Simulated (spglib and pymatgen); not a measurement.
Simulated powder pattern, Fe Kα, λ = 1.93735 Å (kinematic, ideal powder, no thermal factors, no anomalous dispersion; the 14 strongest lines at most, above 1 %, up to 2θ = 90°):

| 2θ (°) | I/Imax (%) |
|---|---|
| 18.17 | 100 |
| 36.82 | 12 |
| 39.24 | 50 |
| 40.36 | 5.7 |
| 43.56 | 78 |
| 54.90 | 79 |
| 56.55 | 6.8 |
| 71.00 | 20 |
| 71.13 | 24 |
| 74.13 | 18 |
| 78.34 | 6.3 |
| 82.88 | 9.7 |
| 84.38 | 6.9 |
| 87.25 | 13 |

Task: Pick the candidate that matches the pattern.
A. Ta9(FeS3)2, P-62m (No. 189), a = b = 10.2518 Å, c = 3.2921 Å, α = β = 90.00°, γ = 120.00°
B. V3NiS6, R-3, hexagonal axes (No. 148), a = b = 5.6216 Å, c = 17.1902 Å, α = β = 90.00°, γ = 120.00°
C. Ta3VS6, P6₃22 (No. 182), a = b = 5.7692 Å, c = 12.2690 Å, α = β = 90.00°, γ = 120.00°
D. Ta3VSe6, P6₃22 (No. 182), a = b = 6.0213 Å, c = 12.8708 Å, α = β = 90.00°, γ = 120.00°

Result: C, Ta3VS6, P6₃22 (No. 182), a = b = 5.7692 Å, c = 12.2690 Å, α = β = 90.00°, γ = 120.00°

Other candidates: V3NiS6, DFT-relaxed, Materials Project mp-676058; Ta9(FeS3)2, DFT-relaxed, Materials Project mp-615821; Ta3VSe6, DFT-relaxed, Materials Project mp-1188354.

Structure: Materials Project mp-1190092, relaxed with DFT. By spglib and pymatgen, symprec 0.01 Å.
